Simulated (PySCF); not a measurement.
Gas-phase reaction: 4 (CH₃)₃SiF → 4 SiH₃F + 3 C₄H₈ (isobutene)

Method: PySCF energies plus ideal-gas RRHO corrections (1 bar). † marks an energy on the PBE0/def2-TZVP geometry and frequencies; other levels use their own. MP2 freezes the core. 6-31G* has spherical d functions here. All species are closed-shell singlets. B3LYP is the form with VWN-RPA correlation. MP2 isn't extrapolated to the basis-set limit.

| level | ΔH°(298 K), kJ |
|---|---|
| B3LYP/6-31G* | 741 |
| MP2/def2-TZVPP† | 810 |
| PBE0/def2-SVP† | 809 |
| r2SCAN/def2-TZVP† | ? |
| LDA/def2-TZVP† | ? |
| ωB97M-V/def2-TZVP† | ? |

**Question.** Complete the blanks.

**Answer.** 
- r2SCAN/def2-TZVP†, ΔH°(298 K), kJ: 835
- LDA/def2-TZVP†, ΔH°(298 K), kJ: 887
- ωB97M-V/def2-TZVP†, ΔH°(298 K), kJ: 822
